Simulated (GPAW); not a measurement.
# 2H-HfCl2 monolayer in an electric field, part 2 of 2

Wanted: the out-of-plane polarisability of 2H-HfCl2 monolayer.

GPAW 26.7.0; GPAW, PAW setups; layer in a repeated cell with vacuum, relaxation of atoms and in-plane cell (the session's first sound run).

So far. Step 5 (In a field): The dipole is now -0.0262 e Å, against -5.0e-4 in the run without a field. Step 8 (Field on): The dipole is now 0.0262 e Å, against -5.0e-4 in the run without a field.

## Step 9: In a field

Level of this step: GPAW, PAW setups; slab in vacuum (GPAW).

Contents of run.py:

```python
import json
import numpy as np
from ase import Atoms
from gpaw import GPAW, PW
from gpaw.external import ConstantElectricField

slab = Atoms(
    ['Cl', 'Hf', 'Cl'],
    positions=[
        [-0.00000, 1.93173, 8.00000],
        [0.00000, 0.00000, 9.73068],
        [-0.00000, 1.93173, 11.46136]],
    cell=[[3.34586, 0.0, 0.0], [-1.67293, 2.8976, 0.0], [0.0, 0.0, 19.4614]],
    pbc=[True, True, False])

slab.calc = GPAW(mode=PW(400), xc='PBE', kpts={'size': (9, 9, 1), 'gamma': True},
                 occupations={'name': 'fermi-dirac', 'width': 0.05}, nbands='160%',
                 convergence={'density': 1e-05}, maxiter=200,
                 poissonsolver={'dipolelayer': 'xy'},
                 external=ConstantElectricField(0.2, [0, 0, 1]),
                 symmetry={'tolerance': 1e-3}, txt='slab.txt')
result = {}
energy = slab.get_potential_energy()
fermi = slab.calc.get_fermi_level()
v = slab.calc.get_electrostatic_potential().mean((0, 1)) - fermi
n = slab.calc.get_pseudo_density().mean((0, 1))
L = slab.cell[2, 2]
z = np.arange(len(v)) * L / len(v)
low, high = slab.positions[:, 2].min(), slab.positions[:, 2].max()
below, above = np.interp([low - 5.8, high + 5.8], z, v)
slopes = [np.interp(x, z, np.gradient(v, z)) for x in (low - 5.8, high + 5.8)]
eps = np.array([[slab.calc.get_eigenvalues(k, s) for k in range(len(slab.calc.get_ibz_k_points()))]
                for s in range(slab.calc.get_number_of_spins())]) - fermi
top, bottom = eps[eps < 0].max(), eps[eps > 0].min()
dipole = slab.get_dipole_moment()[2]
print(f'energy {energy:.4f} eV, Fermi level {fermi:.4f} eV, dipole {dipole:.5f} e A')
print(f'potential 5.8 A off the faces, from the Fermi level: lower {below:.4f} eV, upper {above:.4f} eV')
print(f'slope of the potential there: lower {slopes[0]:.5f}, upper {slopes[1]:.5f} eV/A')
print(f'nearest levels on the mesh: {top:.4f} and {bottom:.4f} eV')
print('magnetic moment', round(slab.get_magnetic_moment(), 3))
result.update(energy=energy, fermi=fermi, dipole=dipole, below=below, above=above, slopes=slopes, edges=[top, bottom],
              z=z.tolist(), v=v.tolist(), n=n.tolist(), positions=slab.positions.tolist(),
              forces=slab.get_forces(apply_constraint=False).tolist(), moments=slab.get_magnetic_moments().tolist())
json.dump(result, open('result.json', 'w'))
```

Command:

```console
$ OMP_NUM_THREADS=1 OPENBLAS_NUM_THREADS=1 python run.py
```

What it wrote:

```text
energy -15.6458 eV, Fermi level 0.5751 eV, dipole 0.05239 e A
potential 5.8 A off the faces, from the Fermi level: lower 3.7498 eV, upper 2.7720 eV
slope of the potential there: lower -0.00002, upper 0.00001 eV/A
nearest levels on the mesh: -0.4686 and 0.5275 eV
magnetic moment 0.0
```

The job ended after 50 s (1 thread of Intel Xeon Platinum 8259CL at 2.50GHz (Skylake/Cascade Lake), shared host; peak memory 0.25 GiB).

Table of electrostatic potential energy of an electron (without an applied field's), less the Fermi level, planar mean by z:

```csv
z (Å),"electrostatic potential energy of an electron (without an applied field's), less the Fermi level, planar mean (eV)"
0,3.26
1,3.75
2,3.75
3,3.75
4,3.75
5,3.75
6,3.68
7,2.14
8,-18.5
9,-7.46
10,-18.1
11,-8.61
12,-4.38
13,2.53
14,2.76
15,2.77
16,2.77
17,2.77
18,2.77
19,2.77
```

The dipole is now 0.0524 e Å, against -5.0e-4 in the run without a field.

## Step 10: Field on

Edit run.py of step 9 so:

```diff
@@ -19,3 +19,3 @@
                  poissonsolver={'dipolelayer': 'xy'},
-                 external=ConstantElectricField(0.2, [0, 0, 1]),
+                 external=ConstantElectricField(0.3, [0, 0, 1]),
                  symmetry={'tolerance': 1e-3}, txt='slab.txt')
```

What it wrote:

```text
energy -15.6523 eV, Fermi level 0.5713 eV, dipole 0.07864 e A
potential 5.8 A off the faces, from the Fermi level: lower 3.9997 eV, upper 2.5320 eV
slope of the potential there: lower -0.00004, upper 0.00001 eV/A
nearest levels on the mesh: -0.4675 and 0.5264 eV
magnetic moment 0.0
```

Run time: 49 s. Hardware: 1 thread; peak memory 0.25 GiB.

Table of electrostatic potential energy of an electron (without an applied field's), less the Fermi level, planar mean by z:

```csv
z (Å),"electrostatic potential energy of an electron (without an applied field's), less the Fermi level, planar mean (eV)"
0.0,3.27
0.5,4.00
1.0,4.00
1.5,4.00
2.0,4.00
2.5,4.00
3.0,4.00
3.5,4.00
4.0,4.00
4.5,4.00
5.0,3.99
5.5,3.98
6.0,3.93
6.5,3.68
7.0,2.36
7.5,-4.43
8.0,-18.3
8.5,-7.35
9.0,-7.40
9.5,-18.9
10.0,-18.1
10.5,-7.22
11.0,-8.72
11.5,-18.7
12.0,-4.58
12.5,1.21
13.0,2.30
13.5,2.49
14.0,2.52
14.5,2.53
15.0,2.53
15.5,2.53
16.0,2.53
16.5,2.53
17.0,2.53
17.5,2.53
18.0,2.53
18.5,2.53
19.0,2.53
```

The dipole is now 0.0786 e Å, against -5.0e-4 in the run without a field.

## Step 11: The series

The members are put on one axis.

This step: induced dipole against applied field (GPAW 26.7.0).

Table of dipole along the normal by field:

```csv
field (V/Å),dipole along the normal (e·Å)
-0.200,-0.0524
-0.100,-0.0262
-0.050,-0.0131
0.000,-5.0e-4
0.050,0.0131
0.100,0.0262
0.200,0.0524
0.300,0.0786
```

## Step 12: Results

* work function, upper and lower face (Fermi level placed in the gap by the smearing): 3.261 and 3.253 eV
* ionisation energy from the upper face (highest filled level on the mesh): 3.73 eV
* electron affinity from the upper face (lowest empty Kohn-Sham level on the mesh): 2.73 eV
* dipole along the normal: -5.0e-4 e Å
* induced dipole per field: 0.262 e Å per V/Å
* out-of-plane polarisability per area, α/(ε0 A): 4.89 Å

**Reading.** The field induces 0.262 e Å per V/Å, a polarisable thickness α/(ε0 A) of 4.89 Å beside 3.46 Å between the outermost nuclei. A perfect conductor would give the distance between its two image planes; a dielectric of thickness t gives t(1 - 1/ε). The levels nearest the Fermi level on the mesh lie 0.998 eV apart, so the slab is gapped there: the smearing puts the Fermi level inside the gap, and from either face the ionisation energy is the work function plus 0.47 eV. Both are Kohn-Sham levels on the mesh, and semilocal gaps are too small, so the affinity tends to come out too large and the ionisation energy too small. The induced dipole is linear in the field over this range. The starting lattice was a guess from atomic radii; the relaxation moved it by -6 %. With elements this heavy, spin-orbit coupling can move band edges by tenths of an eV. The small printed dipole stands for a step of 9.4 meV from the lower to the upper face, and the probes find 8.3 meV; values this small are near the numerical noise of both. The layer's cell and atoms come from the relaxation; spin-orbit coupling and temperature are left out.

[Logs are printed without paths, hosts, clocks, repeated set-up lines and the standing remarks that a program may print on its own settings, such as how far it seeks lower states.]

[Hosts, paths, dates, database ids (printed as entryN), source tags and the programs' standing remarks are cut or masked in the printed files.]
